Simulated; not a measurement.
# What BeBrF (built on the sites of a database entry of BaBrF) distorts into, part 3 of 3

Wanted: the energy along a soft mode of BeBrF (built on the sites of a database entry of BaBrF) and the structure at the end.

DFT PBEsol, scalar-relativistic, plane waves, PAW.

So far. Step 4 (The mode frozen in, largest atomic shift 0.45 Å): The run ends at a pressure of 5.91 GPa, with forces up to 1.3 eV/Å. Step 5 (Energy along the mode, all amplitudes (two of the runs …): The lowest of the steps tried is at 0.45 Å, 70.3 meV/atom below the parent; the bottom of the well need not coincide with a step.

The structure was built from a prototype and need not be the compound's stable phase.

**7. The new phase in its own primitive cell**

The relaxed structure is symmetrised, reduced to its primitive cell and relaxed tightly, as its phonons need.

The input, input.yaml:

```yaml
crystal:
  lattice:
    - [3.3909666808, 0.0, 0.0]
    - [0.0, 4.9419245362, 0.0]
    - [0.0, 0.0, 7.903387103]
  atoms:
    - { symbol: Be, position: [0.5, 0.5, 0.1435621365] }
    - { symbol: Be, position: [0.0, 0.0, 0.8564378635] }
    - { symbol: Br, position: [0.5, 0.0, 0.6891618661] }
    - { symbol: Br, position: [0.0, 0.5, 0.3108381339] }
    - { symbol: F, position: [0.0, 0.0, 0.0344939135] }
    - { symbol: F, position: [0.5, 0.5, 0.9655060865] }
kpoints:
  mp_grid: { grid: [6, 4, 4] }
hamiltonian:
  xc: pbesol
scf:
  occupations: { method: fixed }
output:
  forces: true
  stress: true
  eigenvalues: true
relax:
  adjacent_minimum: "off"
  f_tol: 0.001
  max_steps: 60
  cell: { stress_tol: 0.01 }
```

Launch:

```
$ dft run input.yaml --threads 8 --pin off --max-ram 14336MiB --backend cpu --events-out ev --progress --plain --runs-dir out
```

Numbers of over 12 decimals in the logs are rounded to 6 here.

What it wrote:

```text
[...]
Crystal: 6 atoms, lattice volume = 132.444 Å³
Basis set: ecut = 420 eV, 2593 PW (Γ), exchange–correlation on 48×72×108 points (8 copies of the dense FFT grid, shifted against one another)
Bands: 22, of which v1, the nominal top of the filled ones, is band 16 counted from 1 (15 counted from 0)
Symmetry: 8 space group operations
[...]
k-points: 36 of 96
[...]
cell:  # Å, volume = 132.5742 Å³
    - [3.392293, 0, 3.5922679918194574e-19]
    - [0, 4.956238, 0]
    - [8.372563693361787e-19, 0, 7.885214]
  atoms:
    - { symbol: Be, position: [0.500000, 0.5, 0.143724] }
    - { symbol: Be, position: [0, 0, 0.856276] }
    - { symbol: Br, position: [0.500000, 0, 0.688730] }
    - { symbol: Br, position: [0, 0.5, 0.311270] }
    - { symbol: F, position: [0, 0, 0.034729] }
    - { symbol: F, position: [0.500000, 0.5, 0.965271] }
[key lines of the parts left out:]
SCF converged after 6 iterations
Free energy (F): -7259.884362 eV
Fermi energy:    -0.687521 eV
P = ⅓ Tr σ = -0.0002 GPa (-0.002 kbar)
```

Elapsed: 8.2 s, on 8 threads of AMD EPYC 9R14 (Zen 4), shared host; peak memory 0.61 GiB; 55 s of CPU time.

The steps of the relaxation:

```
step  energy less that of the first step (eV)  largest force component (eV/Å)  pressure (GPa)  volume (Å³)
   1                                   0.0000                          0.0011            0.01       132.44
   2                                   0.0001                          0.0011            0.01       132.56
   3                                   0.0006                          0.0094           -0.02       132.90
   4                                   0.0003                          0.0028            0.00       132.67
   5                                   0.0003                          0.0006            0.00       132.73
  6*                                   0.0000                          0.0006            0.00       132.73
   7                                  -0.0002                          0.0013            0.00       132.63
   8                                   0.0002                          0.0958            0.13       132.62
   9                                  -0.0001                          0.0006            0.00       132.64
  10                                  -0.0002                          0.0007            0.00       132.59
  11                                  -0.0002                          0.0014            0.00       132.53
  12                                  -0.0002                          0.0001            0.00       132.57
 13*                                  -0.0001                          0.0001            0.00       132.57
```

Relaxation steps marked * repeat the geometry before them on a plane-wave basis chosen anew for their cell, so energy and pressure can jump there. Relaxation steps 3, 8, 11 were tried and not accepted.

The run keeps the 8 symmetry operations that it works with, so distortions that break them were not tested.

```
conventional cell, symmetrised  before  after  change
                         a (Å)   3.391  3.392  +0.0 %
                         b (Å)   4.942  4.956  +0.3 %
                         c (Å)   7.903  7.885  -0.2 %
              volume (Å³/atom)   22.07  22.10  +0.1 %
```

A gap read on the k-mesh alone can miss the band edges.

This step gave:

* pressure: -2.00e-4 GPa
* gap on the k-mesh: 5.351 eV
* volume per atom: 22.10 Å³
* direct gap on mesh: 5.622 eV

The largest force component left is 0.053 meV/Å and the pressure is 0.000 GPa, within the tolerances set. The cell now holds 22.10 Å³/atom.

**8. Modes of the new phase, k-mesh 6×4×4**

A relaxed structure may still be a saddle point, so its zone-centre modes are computed. The response to a homogeneous field gives the Born charges and the dielectric tensor.

The input, input.yaml:

```yaml
crystal:
  lattice:
    - [3.3922926514, 0.0, 0.0]
    - [0.0, 4.9562375537, 0.0]
    - [0.0, 0.0, 7.8852139695]
  atoms:
    - { symbol: Be, position: [0.5, 0.5, 0.1437236705] }
    - { symbol: Be, position: [0.0, 0.0, 0.8562763295] }
    - { symbol: Br, position: [0.5, 0.0, 0.6887302458] }
    - { symbol: Br, position: [0.0, 0.5, 0.3112697542] }
    - { symbol: F, position: [0.0, 0.0, 0.0347293419] }
    - { symbol: F, position: [0.5, 0.5, 0.9652706581] }
kpoints:
  mp_grid: { grid: [6, 4, 4] }
hamiltonian:
  xc: pbesol
scf:
  occupations: { method: fixed }
output:
  eigenvalues: true
phonons:
  method: dfpt
  dielectric: true
  rigid_motions: translations
```

What it wrote:

```text
[...]
Crystal: 6 atoms, lattice volume = 132.574 Å³
Basis set: ecut = 420 eV, 2593 PW (Γ), exchange–correlation on 48×72×108 points (8 copies of the dense FFT grid, shifted against one another)
Bands: 22, of which v1, the nominal top of the filled ones, is band 16 counted from 1 (15 counted from 0)
Symmetry: 8 space group operations
k-points: 52 of 96 (irreducible under 1 space group operation, time reversal used)
[...]
SCF iter   1: F=—  HF=-7259.889416 eV  |F-HF|=—  |Δ(HF+E_count)|=         —  Δρ=5.80e-3  dr2=2.82e-2  ethr=1.77e-3  ⟨swp⟩=6.1  Hψ=5779  notcnv=0  defer=202
[...]
SCF iter   9: F=-7259.884362 eV  HF=-7259.884362 eV  |F-HF|=2.73e-11  |Δ(HF+E_count)|=   1.05e-9  Δρ=1.36e-7  dr2=2.58e-11  ethr=1.00e-12  ⟨swp⟩=15.4  Hψ=9136  notcnv=0
SCF 1 converged in 9 iterations: F = -7259.884362 eV  dr2 = 2.58e-11
[...]
DFPT response loops at Γ: preconditioner auto → Resta (q_TF=auto, 2.153 Å⁻¹)  ε∞=3.3 (no band partly filled); β = 1.00, the filter's whole step (`scf.mixing.beta` (0.50) is not read by the response loops at its default; to damp them type it under 1.00, their step now; it binds the ground state too); Broyden in place of MSR1
── the response to a field inside a basis, on 8×6×4 k-points: an SCF that follows is theirs, and a resumed run solves both again ──
Bands: 17, of which v1, the nominal top of the filled ones, is band 16 counted from 1 (15 counted from 0)
k-points: 24 of 192
[...]
Eigensolver: Dense (24 Hₖ)
SCF iter   1: F=—  HF=-7259.884474 eV  |F-HF|=—  |Δ(HF+E_count)|=         —  Δρ=3.28e-4  dr2=2.95e-5  ethr=1.00e-1
[...]
SCF iter   4: F=-7259.884472 eV  HF=-7259.884472 eV  |F-HF|=5.30e-9  |Δ(HF+E_count)|=   3.13e-7  Δρ=2.64e-6  dr2=1.33e-8  ethr=3.45e-9
SCF 1 converged in 4 iterations: F = -7259.884472 eV  dr2 = 1.33e-8
[...]
WARN: field response: ε∞ stands inside a basis, on 8×6×4 points; the force constants stand on the 6×4×4 k-mesh, whose period is 12.87 times the interband length at k = (0.0000, 0.0000, 0.0000), direct gap 5.622 eV, under 14: take them and everything formed from them as unconverged, and compare with a denser kpoints.mp_grid
SCF converged after 9 iterations
Free energy (F): -7259.884362 eV
[...]
Internal energy: -7259.884362 eV  (E = F + TS)
E sigma→0 (E₀):  -7259.884362 eV
Fermi energy:    -0.687523 eV
[...]
--- Band table (eV; the first three rows and the last of 52) ---
  k-point 0: bands = [... 12 lower, -1.4323, -1.4200, -1.0008, -0.9592, 4.6631, 5.8416, 7.0069, 7.4017, ... 2 higher]
  k-point 1: bands = [... 12 lower, -1.6516, -1.1942, -1.0447, -0.9148, 4.9000, 5.8020, 6.9735, 7.2976, ... 2 higher]
  k-point 2: bands = [... 12 lower, -1.7430, -1.0957, -1.0689, -0.8901, 5.2647, 5.6513, 6.9425, 7.1481, ... 2 higher]
  k-point 51: bands = [... 12 lower, -1.4795, -1.4795, -0.8990, -0.8990, 5.3859, 5.3859, 6.8494, 6.8494, ... 2 higher]
--- Phonons (Γ-DFPT): 9 representative perturbations + reference, on 52 of 96 k-points (Σ response iterations 30) ---
  k mesh reduced under 1 symmetry operation, with k and −k counted as one. Each operation leaves every solved perturbation unchanged. A smaller set is not considered because the run solves the response to a homogeneous field
  ASR residual: 1.079e-3 → 0.000e0 eV/Å²; symmetrization residual: 3.732e-6 eV/Å²
  ASR residual per site (eV/Å²): 1.08e-3 1.08e-3 1.80e-4 1.80e-4 4.96e-4 4.96e-4
[...]
ε∞ (high-frequency dielectric tensor):
        2.914732     0.000000     0.000000
        0.000000     2.085549     0.000000
        0.000000     0.000000     2.337228
  softest optical mode at Γ: -32.21 cm⁻¹; the repairs (sum rule, projections) moved no ω² at Γ by more than (5.88 cm⁻¹)²
  Born effective charges Z* (e; rows j = field, columns β = displacement):
    site 0:
         2.33936    0.00000    0.00000
         0.00000    0.91632    0.00000
        -0.00000    0.00000    1.76888
    site 1:
         2.33936    0.00000    0.00000
         0.00000    0.91632    0.00000
         0.00000    0.00000    1.76888
    site 2:
        -1.50366    0.00000    0.00000
         0.00000   -0.13169    0.00000
         0.00000    0.00000   -0.45396
    site 3:
        -1.50366    0.00000   -0.00000
         0.00000   -0.13169    0.00000
         0.00000    0.00000   -0.45396
    site 4:
        -0.83570   -0.00000    0.00000
        -0.00000   -0.78464    0.00000
         0.00000    0.00000   -1.31492
    site 5:
        -0.83570   -0.00000    0.00000
        -0.00000   -0.78464    0.00000
         0.00000    0.00000   -1.31492
  Z* charge neutrality: 1.486e-2 e pre-enforcement
  solved inside a basis spanned on kpoints, on 8×6×4 k-points, its susceptibility summed on 10×8×4: ε∞ is read to err by 9.0e-3, Z* by 2.1e-2 e (field_mesh: kpoints solves on kpoints); Z* is corrected for what the basis lacks
  optical modes at Γ without the LO–TO term, one row a degenerate level:
      ω (cm⁻¹)  modes    IR ((D/Å)²/amu)
        -32.21      1             0.0000
         38.27      1             0.0000
         41.39      1             1.7563
         73.48      1             0.0000
         82.58      1             0.0000
        113.69      1             1.6348
        161.57      1             0.0000
        181.45      1             4.0478
        281.15      1             0.0000
        304.93      1             0.1441
        317.94      1             0.0000
        435.44      1            29.3861
        440.33      1             0.0000
       1174.26      1            20.1941
       1175.88      1             0.0000
  optical modes at Γ + LO–TO along q̂ = [1.0000, 0.0000, 0.0000]:
      ω (cm⁻¹)  modes    IR ((D/Å)²/amu)
        -32.21      1             0.0000
         38.27      1             0.0000
         41.39      1             1.7563
         73.48      1             0.0000
[...]
optical modes at Γ + LO–TO along q̂ = [0.0000, 1.0000, 0.0000]:
      ω (cm⁻¹)  modes    IR ((D/Å)²/amu)
[...]
optical modes at Γ + LO–TO along q̂ = [0.0000, 0.0000, 1.0000]:
      ω (cm⁻¹)  modes    IR ((D/Å)²/amu)
[...]
73.48      1             0.0000
         82.58      1             0.0000
        113.69      1             1.6348
        161.57      1             0.0000
        181.45      1             4.0478
        281.15      1             0.0000
        306.39      1             0.1173
        317.94      1             0.0000
        435.44      1            29.3861
        440.33      1             0.0000
       1175.88      1             0.0000
       1232.06      1            20.2208
```

It took 21 s on 8 threads; peak memory 1.1 GiB; 2.3 min of CPU time.

This step gave:

```
sum-rule residual before enforcement                    : 0.001079 eV/Å²
miss of the charge sum rule                             : 0.01486 e
estimated error of the dielectric tensor                : 0.009042
estimated error of the Born charges                     : 0.02121 e
point group                                             : mmm
highest optical mode at the zone centre (no LO-TO term) : 1176 cm⁻¹
lowest optical zone-centre mode                         : -32.21 cm⁻¹
mean high-frequency dielectric constant                 : 2.446
largest Born charge (third of the trace)                : 1.675 e
top of the zone-centre spectrum with the field          : 1232 cm⁻¹
```

Without the LO-TO term. Patterns of degenerate modes are one choice out of their space. Modes at Γ, with each element's share of the kinetic energy (negative means imaginary):

```csv
mode,frequency (cm⁻¹),symmetry,Be %,Br %,F %
1,-32.2,B2g,9,77,14
2,0.0,acoustic,8,74,18
3,0.0,acoustic,8,74,18
4,0.0,acoustic,8,74,18
5,38.3,B3g,9,89,2
6,41.4,B2u,2,16,82
7,73.5,Ag,6,80,14
8,82.6,B3g,35,8,56
9,113.7,B3u,1,17,82
10,161.6,B2g,0,14,86
11,181.4,B2u,90,10,0
12,281.1,B3g,55,2,42
13,304.9,B1u,19,26,55
14,317.9,Ag,18,20,63
15,435.4,B3u,91,9,0
16,440.3,B2g,90,9,1
17,1174.3,B1u,73,0,27
18,1175.9,Ag,76,0,24
```

Displacements in mode 1 (-32.2 cm⁻¹), the largest set to 1:
```
Be1 -1.00  0.00  0.00
Be2  1.00  0.00  0.00
Br3  0.96  0.00  0.00
Br4 -0.96  0.00  0.00
F5   0.83  0.00  0.00
F6  -0.83  0.00  0.00
```

Displacements in mode 13 (304.9 cm⁻¹), the largest set to 1:
```
Be1  0.00  0.00  0.84
Be2  0.00  0.00  0.84
Br3  0.00  0.00 -0.33
Br4  0.00  0.00 -0.33
F5   0.00  0.00  1.00
F6   0.00  0.00  1.00
```

Optical modes at the zone centre, without and with the macroscopic field of the longitudinal modes; each column is sorted by frequency, so a row need not hold one and the same mode. Modes with and without the field, by row:

| rank among optical modes | no field (cm⁻¹) | q along (1, 0, 0) (cm⁻¹) | q along (0, 1, 0) (cm⁻¹) | q along (0, 0, 1) (cm⁻¹) |
| --- | --- | --- | --- | --- |
| 1 | -32.2 | -32.2 | -32.2 | -32.2 |
| 2 | 38.3 | 38.3 | 38.3 | 38.3 |
| 3 | 41.4 | 41.4 | 73.5 | 41.4 |
| 4 | 73.5 | 73.5 | 82.6 | 73.5 |
| 5 | 82.6 | 82.6 | 88.1 | 82.6 |
| 6 | 113.7 | 132.6 | 113.7 | 113.7 |
| 7 | 161.6 | 161.6 | 161.6 | 161.6 |
| 8 | 181.4 | 181.4 | 267.7 | 181.4 |
| 9 | 281.1 | 281.1 | 281.1 | 281.1 |
| 10 | 304.9 | 304.9 | 304.9 | 306.4 |
| 11 | 317.9 | 317.9 | 317.9 | 317.9 |
| 12 | 435.4 | 440.3 | 435.4 | 435.4 |
| 13 | 440.3 | 596.8 | 440.3 | 440.3 |
| 14 | 1174 | 1174 | 1174 | 1176 |
| 15 | 1176 | 1176 | 1176 | 1232 |

Born charge (rows field, columns displacement) (e), principal values of the symmetric part by kind of site:

```
atom  atoms with these values    low  middle   high   mean
 Be1                        2   0.92    1.77   2.34   1.67
 Br3                        2  -1.50   -0.45  -0.13  -0.70
  F5                        2  -1.31   -0.84  -0.78  -0.98
```

In full for F5:

```
-0.84  0.00  0.00
 0.00 -0.78  0.00
 0.00  0.00 -1.31
```

High-frequency dielectric tensor:

```
2.91 0.00 0.00
0.00 2.09 0.00
0.00 0.00 2.34
```

Transverse modes; imaginary modes are left out. Lines of the infrared spectrum (strongest = 100):

```
position (cm⁻¹)  relative intensity
             38                 0.0
             41                 6.0
             74                 0.0
             83                 0.0
            114                 5.6
            162                 0.0
            181                  14
            281                 0.0
            305                 0.5
            318                 0.0
            435                 100
            440                 0.0
           1174                  69
           1176                 0.0
```

Before it was imposed, the acoustic sum rule was missed by 0.0011 eV/Å² and the charge sum rule by 0.015 e. Small misses are needed for a sound result but don't prove that mesh and cutoff are converged. The lowest optical mode is imaginary, 32.2i cm⁻¹, so the energy falls along it.

The log warns of the k mesh: “the force constants stand on the 6×4×4 k-mesh, whose period is 12.87 times the interband length at k = (0.0000, 0.0000, 0.0000), direct gap 5.622 eV, under 14: take them and everything formed from them as unconverged”.

**9. Results**

```json
{
  "unstable mode of the parent": "q = (0, 0, 0), 327i cm⁻¹",
  "depth at the lowest point sampled": "70.3 meV/atom",
  "largest atomic shift at that point": "0.45 Å",
  "space group reached (within 0.01 Å)": "Pmmn",
  "energy gained over the parent (first relaxation, on the mesh of the frozen mode)": "453 meV/atom",
  "volume per atom, phase reached": "22.1 Å³",
  "gap on the k-mesh, phase reached": "5.35 eV",
  "lowest optical zone-centre mode, phase reached": "-32.2 cm⁻¹",
  "highest optical mode at the zone centre (no LO-TO term), phase reached": "1176 cm⁻¹"
}
```

**Reading.** Along this mode the structure falls into Pmmn, 453 meV/atom below the parent. At the parent's cell the well is 70.30 meV/atom deep on the steps tried, with its lowest point at a shift of 0.45 Å. Relaxing atoms and cell changes the gain by +382.96 meV/atom against the lowest step (energies at zero smearing). Most of the total comes from this relaxation. The new phase still has an imaginary mode at the zone centre of its cell, so it is a saddle point on the way to a lower structure. Of the 6 patterns followed to their end from this parent, this one ends 294 meV/atom above the lowest, Pmc2_1. Each path keeps the symmetry of its pattern, so a lower phase may lie along a pattern not tried. With the field response the log warns that the k mesh is coarse for the force constants too, so the frequencies may not be converged. The program warns that the interpolation holds no quadrupole term, so branches close to Γ can be off in this crystal. The starting cell was built on a prototype and not taken from a measurement, so the phase need not exist.

[Logs are printed without paths, hosts, clocks, repeated set-up lines and the standing remarks that a program may print on its own settings, such as how far it seeks lower states.]

[Hosts, paths, dates, database ids (printed as entryN), source tags and the programs' standing remarks are cut or masked in the printed files.]
